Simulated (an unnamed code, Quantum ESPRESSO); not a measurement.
**Code comparison for AgBr (Fm-3m, 2 atoms in the cell)**

Zone-centre phonon calculation.

```
AgBr
1.0
    0.00000     2.82334     2.82334
    2.82334     0.00000     2.82334
    2.82334     2.82334     0.00000
Ag Br
1 1
Direct
  0.00000   0.00000   0.00000
  0.50000   0.50000   0.50000
```

Shared settings, as the unnamed code writes them: kpoints.mp_grid.grid = 8 8 8; scf.occupations.method = fixed. Potentials and cutoffs stand in the table.

```json
[
 {"code": "Quantum ESPRESSO", "model": "PBE, PSlibrary PAW (PBE) pseudopotentials", "highest zone-centre frequency, without LO-TO term (cm⁻¹)": "105", "mean ε∞ at this mesh": "6.38", "cutoff": "55 Ry"},
 {"code": "unnamed code", "model": "PBE, default PAW files", "highest zone-centre frequency, without LO-TO term (cm⁻¹)": "103", "mean ε∞ at this mesh": "6.34", "cutoff": "30.9 Ry"}
]
```

The spread over the programs that give each value: highest zone-centre frequency, without LO-TO term within 2.0 cm⁻¹; mean ε∞ at this mesh within 0.04 .

The starting cell comes from a database of computed structures (which also holds hypothetical and non-ambient phases and stackings), without a prior relaxation at this level. Its lattice was rescaled by a random factor within 2.5 % of one.

Keys are those of the unnamed code.
